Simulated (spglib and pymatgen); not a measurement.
## ScCuSe2 in P3m1

Space group P3m1 (No. 156); a = b = 3.9237 Å, c = 6.2870 Å, α = β = 90.00°, γ = 120.00°

```tsv
atom	site	symmetry	x	y	z
Sc	1b	3m.	0.3333	0.6667	0.0139
Cu	1c	3m.	0.6667	0.3333	0.6208
Se	1c	3m.	0.6667	0.3333	0.2399
Se	1a	3m.	0.0000	0.0000	0.7534
```

### Question
Do the factor-group analysis of the Γ-point phonons.

### Answer
Point group 3m, 4 atoms in the primitive cell, 12 modes. Γ = 4A1 + 4E. Acoustic: A1 + E. IR active: 3A1 + 3E. Raman active: 3A1 + 3E. Silent: none. (Labels as in phonopy's character tables, standard setting.)

Structure: Materials Project mp-1219312, relaxed with DFT. Worked out with spglib and pymatgen to 0.01 Å.
